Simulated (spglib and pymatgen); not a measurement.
Space group P6₃/mmc (No. 194); a = b = 3.8755 Å, c = 11.8963 Å, α = β = 90.00°, γ = 120.00°

```
atom  site  symmetry       x       y       z
----  ----  --------  ------  ------  ------
La      2a      -3m.  0.0000  0.0000  0.0000
Au      2c      -6m2  0.3333  0.6667  0.2500
O       4f       3m.  0.3333  0.6667  0.0815
```

All Au atoms are moved by 0.15 Å along [110], the rest is kept.

### Question
Give the symmetry of the changed crystal and its independent sites.

### Answer
Orthorhombic, point group mm2 (order 4, from 24), Pearson symbol oS16. (No energy is implied.) Sites in one of the equivalent settings:

Space group Ama2 (No. 40); a = 11.8963 Å, b = 6.7125 Å, c = 3.8755 Å, α = β = γ = 90.00°

```csv
atom,site,symmetry,x,y,z
La,4a,..2,0.0000,0.0000,0.0000
Au,4b,m..,0.2500,0.3333,0.0387
O,8c,1,0.0815,0.3333,0.0000
```

Structure: Materials Project mp-997003, relaxed with DFT. Analysis: spglib and pymatgen, 0.01 Å.
